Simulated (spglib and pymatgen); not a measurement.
Space group Fm-3m (No. 225); a = 6.2858 Å, b = 6.2858 Å, c = 6.2858 Å, α = 90.00°, β = 90.00°, γ = 90.00°

```tsv
atom	site	symmetry	x	y	z
Ho	4a	m-3m	0.0000	0.0000	0.0000
Bi	4b	m-3m	0.5000	0.5000	0.5000
```

In the conventional cell, repeated periodically, the Bi atom at (0.5000, 0.5000, 0.5000) of the first cell is removed; no atom relaxes.

Task: Which space group has the crystal after this change?

Result: Cubic, point group m-3m (order 48, from 48), Pearson symbol cP7. Geometry alone; nothing is said of energy. Sites in one of the equivalent settings:

Space group Pm-3m (No. 221); a = 6.286 Å, b = 6.286 Å, c = 6.286 Å, α = 90.00°, β = 90.00°, γ = 90.00°

```tsv
atom	site	symmetry	x	y	z
Ho	1a	m-3m	0.0000	0.0000	0.0000
Bi	3d	4/mm.m	0.0000	0.0000	0.5000
Ho	3c	4/mm.m	0.0000	0.5000	0.5000
```

Structure: Materials Project mp-22866, relaxed with DFT. Analysis: spglib and pymatgen, 0.01 Å.
